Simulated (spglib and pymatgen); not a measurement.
Total pair distribution g(r) of the ideal crystal, all pairs weighted alike, broadened by a Gaussian of σ = 0.08 Å:

```
r (Å) | g(r)
      2.2 |  0.00
      2.3 |  0.02
      2.4 | ### 0.42
      2.5 | ################ 2.19
      2.6 | ############################## 4.15
      2.7 | ############################## 4.18
      2.8 | ################ 2.23
      2.9 | ##### 0.63
      3.0 | ## 0.29
      3.1 | #### 0.49
      3.2 | ##### 0.63
      3.3 | # 0.20
      3.4 | ## 0.29
      3.5 | ########## 1.36
      3.6 | ################ 2.21
      3.7 | ########### 1.53
      3.8 | #### 0.59
      3.9 | ## 0.24
      4.0 | ### 0.39
      4.1 | ####### 1.00
      4.2 | ###### 0.81
      4.3 | ## 0.30
      4.4 | #### 0.58
      4.5 | ########## 1.44
      4.6 | ############# 1.84
      4.7 | ######### 1.27
      4.8 | ######## 1.08
      4.9 | ######### 1.25
      5.0 | ########## 1.36
      5.1 | ######### 1.31
      5.2 | ########## 1.40
      5.3 | ###### 0.86
      5.4 | # 0.18
      5.5 | # 0.14
      5.6 | #### 0.54
      5.7 | ##### 0.70
      5.8 | ####### 0.96
      5.9 | ######### 1.30
      6.0 | ######### 1.21
```

### Question
Pick the candidate that matches the pair distribution.
A) La(Mo3S4)2, R-3, hexagonal axes (No. 148), a = b = 9.1944 Å, c = 11.5518 Å, α = β = 90.00°, γ = 120.00°
B) La(Mo3Se4)2, R-3, hexagonal axes (No. 148), a = b = 9.5699 Å, c = 12.1413 Å, α = β = 90.00°, γ = 120.00°
C) LaSeCl, Pnma (No. 62), a = 7.6430 Å, b = 4.3631 Å, c = 9.1431 Å, α = β = γ = 90.00°

### Answer
B, La(Mo3Se4)2, R-3, hexagonal axes (No. 148), a = b = 9.5699 Å, c = 12.1413 Å, α = β = 90.00°, γ = 120.00°

Other candidates: LaSeCl, DFT-relaxed, Materials Project mp-1102246; La(Mo3S4)2, DFT-relaxed, Materials Project mp-1103974.

Coordinates from mp-37784 of the Materials Project (computed, not measured). Worked out with spglib and pymatgen to 0.01 Å.
